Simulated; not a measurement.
Input (PBE/def2-TZVPD):

Input for the program:
```yaml
crystal:
  periodic: [false, false, false]
  atoms:
    - {symbol: C, position_ang: [2.54103258, 0.05132210, -0.59560414]}
    - {symbol: C, position_ang: [1.14791260, 0.49353876, -0.85124403]}
    - {symbol: C, position_ang: [0.08739898, -0.19980636, 0.02071572]}
    - {symbol: C, position_ang: [0.28301284, 0.15051295, 1.49606608]}
    - {symbol: C, position_ang: [-1.32139996, 0.14446140, -0.47608797]}
    - {symbol: C, position_ang: [-2.44716170, -0.60875689, 0.22786842]}
    - {symbol: H, position_ang: [3.38311664, 0.69923804, -0.79448809]}
    - {symbol: H, position_ang: [2.74971677, -0.97736411, -0.33030100]}
    - {symbol: H, position_ang: [1.06782513, 1.57963472, -0.72370126]}
    - {symbol: H, position_ang: [0.89128803, 0.30998714, -1.90814341]}
    - {symbol: H, position_ang: [0.22630662, -1.28266885, -0.09503282]}
    - {symbol: H, position_ang: [1.30398554, -0.06355161, 1.81538013]}
    - {symbol: H, position_ang: [-0.39346564, -0.41083081, 2.14093727]}
    - {symbol: H, position_ang: [0.09940686, 1.21616258, 1.66292794]}
    - {symbol: H, position_ang: [-1.37097887, -0.06416655, -1.54931427]}
    - {symbol: H, position_ang: [-1.47927914, 1.22369596, -0.36851189]}
    - {symbol: H, position_ang: [-2.29681252, -1.68933742, 0.16045827]}
    - {symbol: H, position_ang: [-2.51269251, -0.34865773, 1.28519622]}
    - {symbol: H, position_ang: [-3.41318877, -0.37977299, -0.22569165]}
basis:
  gaussian:
    orbitals: def2-TZVPD
hamiltonian:
  xc: {name: PBE}
magnetization: {spin_polarized: true, initial_magnetization: 1}
output: {forces: true}
```

End of the output:

```
Atom 5 at    -2.447162    -0.608757     0.227868 Å, force     0.145115     0.099171    -0.105762 eV/Å
Atom 6 at     3.383117     0.699238    -0.794488 Å, force     0.245583     0.184743    -0.052191 eV/Å
Atom 7 at     2.749717    -0.977364    -0.330301 Å, force     0.063354    -0.295865     0.076522 eV/Å
Atom 8 at     1.067825     1.579635    -0.723701 Å, force    -0.022930     0.292775     0.013579 eV/Å
Atom 9 at     0.891288     0.309987    -1.908143 Å, force    -0.081682    -0.040234    -0.284805 eV/Å
Atom 10 at     0.226307    -1.282669    -0.095033 Å, force     0.039728    -0.293171    -0.035864 eV/Å
Atom 11 at     1.303986    -0.063552     1.815380 Å, force     0.275032    -0.053936     0.086055 eV/Å
Atom 12 at    -0.393466    -0.410831     2.140937 Å, force    -0.176899    -0.144248     0.176451 eV/Å
Atom 13 at     0.099407     1.216163     1.662928 Å, force    -0.042286     0.271610     0.049560 eV/Å
Atom 14 at    -1.370979    -0.064167    -1.549314 Å, force    -0.009483    -0.047625    -0.291558 eV/Å
Atom 15 at    -1.479279     1.223696    -0.368512 Å, force    -0.039806     0.285572     0.021780 eV/Å
Atom 16 at    -2.296813    -1.689337     0.160458 Å, force     0.025240    -0.270239    -0.016237 eV/Å
Atom 17 at    -2.512693    -0.348658     1.285196 Å, force    -0.026516     0.061915     0.273868 eV/Å
Atom 18 at    -3.413189    -0.379773    -0.225692 Å, force    -0.246338     0.051070    -0.104705 eV/Å
Dipole moment:    -0.066324     0.003254    -0.038193 e Å
```

It need not be the lowest isomer of its formula.
